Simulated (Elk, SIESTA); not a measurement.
An Elk input for a self-consistent single point of BAs (P1, 2 atoms in the cell) (DFT, PBE, all-electron FP-LAPW, Elk's shipped species files, default APW+lo basis):

```
tasks
  0

xctype
  20

rmtscf
  0.86

stype
  0

swidth
  0.0001

maxscl
  100

scale
  6.310873761

avec
    0.0000000000    0.7071067812    0.7071067812
    0.7071067812    0.0000000000    0.7071067812
    0.7071067812    0.7071067812    0.0000000000

atoms
  2
  'B.in'
  1
  0.2561210000  0.2493550000  0.2468190000    0.0 0.0 0.0
  'As.in'
  1
  -0.0061210000  0.0006450000  0.0031810000    0.0 0.0 0.0

ngridk
  9 9 9
```

Task: Write the same calculation as an input for SIESTA.

Result: One input that does it (others would too):

```
# files in the folder: B.psml As.psml (PseudoDojo PBE standard)
SystemName  BAs
SystemLabel BAs

NumberOfAtoms                2
NumberOfSpecies              2
%block ChemicalSpeciesLabel
  1 5 B
  2 33 As
%endblock ChemicalSpeciesLabel
LatticeConstant              1.0 Ang
%block LatticeVectors
     0.000000000    2.361433000    2.361433000
     2.361433000    0.000000000    2.361433000
     2.361433000    2.361433000    0.000000000
%endblock LatticeVectors
AtomicCoordinatesFormat      Ang
%block AtomicCoordinatesAndAtomicSpecies
     1.171681657    1.187659113    1.193647707  1
     0.009034843   -0.006942613   -0.012931207  2
%endblock AtomicCoordinatesAndAtomicSpecies

XC.functional                GGA
XC.authors                   PBE
PAO.BasisSize                TZP
PAO.EnergyShift              0.01 Ry
MeshCutoff                   400 Ry
%block kgrid.MonkhorstPack
    9   0   0  0.0
    0   9   0  0.0
    0   0   9  0.0
%endblock kgrid.MonkhorstPack
OccupationFunction           FD
ElectronicTemperature        10 K

MaxSCFIterations             150
SCF.Mixer.Method             Pulay
SCF.Mixer.Weight             0.2
SCF.Mixer.History            8
SCF.DM.Tolerance             1.0E-04
Diag.ParallelOverK           true
WriteForces                  true
Charge.Mulliken              end
```

Basis, cutoffs, solver keys and any potentials are the target program's own. This input uses DFT, GGA PBE, numerical atomic orbitals TZP, PseudoDojo PBE standard norm-conserving potentials (rewritten from UPF to PSML).

The starting cell comes from a database of computed structures (which also holds hypothetical and non-ambient phases and stackings), without a prior relaxation at this level. Its atoms were displaced at random from the sites of space group no. 216. For this run, on top of that: lattice scaled by 0.98.
